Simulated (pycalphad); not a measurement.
All values are pycalphad results on the COST 507 light-alloy database (1999) (1 atm), not direct measurements. The data set is of 1999 and partly superseded. Amounts are mole fractions of atoms. Kinetics are ignored, which matters at the lower temperatures.

Give the equilibrium state of Mg-8.154Cu-20.87Zn (wt.%) at 370 K.

HCP_A3, fraction 0.803, with <0.01 Cu, 0.52 Zn wt.%; LAVES_C15, fraction 0.099, with 27.1 Cu, 57.1 Zn wt.%; LAVES_C36, fraction 0.098, with 20.8 Cu, 63.4 Zn wt.%.

Give the equilibrium state of Mg-8.154Cu-20.87Zn (wt.%) at 690 K.

HCP_A3, fraction 0.798, with 0.01 Cu, 5.2 Zn wt.%; LAVES_C15, fraction 0.161, with 28.3 Cu, 55.7 Zn wt.%; LIQUID, fraction 0.040, with 5.8 Cu, 40.7 Zn wt.%.

Database names, with the compositions (at.%) that they take in these runs: LAVES_C15: Zn 41-45 Mg 33 Cu 22-26; LAVES_C36: Zn 49 Mg 33 Cu 17. HCP_A3 is hcp.
